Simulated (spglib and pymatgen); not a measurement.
Space group Cmcm (No. 63); a = 4.591 Å, b = 16.995 Å, c = 9.254 Å, α = 90.00°, β = 90.00°, γ = 90.00°

| atom | site | symmetry | x | y | z |
|---|---|---|---|---|---|
| La | 4c | m2m | 0.0000 | 0.2079 | 0.7500 |
| La | 4a | 2/m.. | 0.0000 | 0.0000 | 0.0000 |
| Zn | 8f | m.. | 0.0000 | 0.1858 | 0.1075 |
| Zn | 8f | m.. | 0.0000 | 0.3419 | 0.0119 |
| Zn | 4c | m2m | 0.0000 | 0.6058 | 0.2500 |
| Pb | 4c | m2m | 0.0000 | 0.4443 | 0.2500 |

Question: Describe the stacking of atomic layers parallel to (010) and the surface mesh of an ideal cut.

Answer: Surface mesh 4.591 Å × 9.254 Å, angle 90.0°, area 42.49 Å². The stacking repeats (up to a lateral shift) every 8.498 Å. Layers (atoms within 0.1 Å grouped), per mesh:

```
layer  height (Å)  atoms  gap to next (Å)
-----  ----------  -----  ---------------
1            0.00     La             0.37
2            0.37    Zn2             0.47
3            0.85    Zn2             0.89
4            1.73     Zn             0.85
5            2.59     Pb             0.95
6            3.53    La2             0.95
7            4.48     Pb             0.85
8            5.33     Zn             0.89
9            6.22    Zn2             0.47
10           6.69    Zn2             0.37
11           7.07     La             1.43
```

The structure is the DFT-relaxed one (GGA, GGA+U or r2SCAN) of Materials Project entry mp-1105849. Analysis: spglib and pymatgen, 0.01 Å.
